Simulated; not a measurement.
Worked example: self-consistent single point of CdS (Imm2, 2 atoms in the cell) in the unnamed code.

Method: PBE (plane waves, PAW; the unnamed code).

The change in words: 1 x 1 x 1 supercell, one S atom moved by 0.02 angstrom along z. Reference geometry:
```
CELL_PARAMETERS angstrom
      0.00000     2.89545     2.89545
      2.89545     0.00000     2.89545
      2.89545     2.89545     0.00000
ATOMIC_POSITIONS crystal
  Cd 0.00000 0.00000 0.00000
  S  0.25000 0.25000 0.25000
```

Reference input (self-consistent single point, DFT, PBE, plane waves, default PAW files): basis.ecutwfc = 420 eV; kpoints.mp_grid.grid = 7 7 7; hamiltonian.xc = pbe; hamiltonian.pseudopotentials = {kind: paw} (the program's default PAW files); scf.occupations.method = fermi_dirac; scf.occupations.width = 0.02 eV. This run's input differs from it in these lines:

Input for the unnamed code:
```diff
@@ -8,3 +8,3 @@
     - { symbol: Cd, position: [0.00000000, 0.00000000, 0.00000000] }
-    - { symbol: S, position: [0.25000000, 0.25000000, 0.25000000] }
+    - { symbol: S, position: [0.25345400, 0.25345400, 0.24654600] }
 basis:
```

Output, abridged:

```
SCF iter   1: F=—  HF=-9157.781605 eV  |F-HF|=—  |Δ(HF+E_count)|=         —  Δρ=5.86e-4  dr2=1.79e-4  ethr=1.77e-3  ⟨swp⟩=5.9  Hψ=5667  notcnv=0
all-band conjugate gradients solve this SCF's bands
preconditioner: auto → none
SCF iter   2: F=—  HF=-9157.782273 eV  |F-HF|=—  |Δ(HF+E_count)|=   6.68e-4  Δρ=3.19e-4  dr2=2.85e-5  ethr=6.88e-7  ⟨swp⟩=2.6  Hψ=2528  notcnv=0
SCF iter   3: F=—  HF=-9157.782286 eV  |F-HF|=—  |Δ(HF+E_count)|=   1.33e-5  Δρ=1.15e-4  dr2=2.87e-6  ethr=1.10e-7  ⟨swp⟩=2.4  Hψ=1921  notcnv=0
SCF iter   4: F=—  HF=-9157.782307 eV  |F-HF|=—  |Δ(HF+E_count)|=   2.08e-5  Δρ=3.04e-5  dr2=2.27e-7  ethr=1.11e-8  ⟨swp⟩=2.0  Hψ=1664  notcnv=0
iter 5 did not close the SCF: its close was put off for the readings that it lacked (scf_convergence_deferred on its scf_iter line)
SCF iter   5: F=-9157.782309 eV  HF=-9157.782309 eV  |F-HF|=5.01e-8  |Δ(HF+E_count)|=   1.67e-6  Δρ=7.25e-6  dr2=3.56e-8  ethr=8.71e-10  ⟨swp⟩=2.0  Hψ=1664  notcnv=0
SCF iter   6: F=-9157.782309 eV  HF=-9157.782309 eV  |F-HF|=2.26e-9  |Δ(HF+E_count)|=   6.47e-8  Δρ=3.39e-6  dr2=3.65e-9  ethr=1.37e-10  ⟨swp⟩=2.0  Hψ=3627  notcnv=0
SCF 1 converged in 6 iterations: F = -9157.782309 eV  dr2 = 3.65e-9
Free energy (F): -9157.782309 eV
Internal energy: -9157.782309 eV  (E = F + TS)
E sigma→0 (E₀):  -9157.782309 eV
Fermi energy:    7.829410 eV
--- Forces (eV/Å), atoms counted from 1 ---
  atom   1  Cd     0.00000000    -0.00000000     0.11021621
  atom   2  S     -0.00000000    -0.00000000    -0.11021380
--- Stress (GPa, compression-positive) ---
        4.371638      -0.516343      -0.000000
       -0.516343       4.371638       0.000000
        0.000000       0.000000       4.356931
  P = ⅓ Tr σ = 4.3667 GPa (43.667 kbar)
  The stress holds the Pulay correction. Without it, at fixed plane waves, as pw.x and ABINIT print it: P = 4.3290 GPa
```

The run converged in 6 iterations. Against the reference run the free energy is nearly the same (within 1 meV/atom), the pressure moves little (4.36 to 4.37 GPa), the largest force goes from 0.000 to 0.110 eV/Å and the gap on the mesh hardly changes (1.191 to 1.187 eV).

The starting cell has typed, rounded lattice constants, without a prior relaxation at this level. Its lattice was rescaled by up to half a per cent. For this run, on top of that: 1 x 1 x 1 supercell, one S atom moved by 0.02 angstrom along z. With a pressure of about 4 GPa the cell is away from its equilibrium volume at this level. The unnamed code's pressure includes its estimate of the finite-basis (Pulay) stress.
